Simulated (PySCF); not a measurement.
Homolysis of single bonds, series Ge Br-H. All species are isolated molecules in the gas phase. Strings in code marks are SMILES.

Level of theory: PBE-D3(BJ)/def2-TZVP // B3LYP-D3(BJ)/def2-SVP in PySCF 2.14.0. 

| species | dipole moment (D) | highest occupied spin orbital (eV) |
|---|---|---|
| whole molecule (`[Br][GeH]([Br])[Br]`) | 1.10 | – |
| radical fragment (`[Br][GeH][Br]`) | 1.43 | -5.92 |
| radical fragment (`[GeH2][Br]`) | 1.55 | -5.57 |
| radical fragment (`[GeH3]`) | 0.06 | ___ |

Task: Fill in the missing entries.

Result: 
- radical fragment (`[GeH3]`), highest occupied spin orbital (eV): -5.25
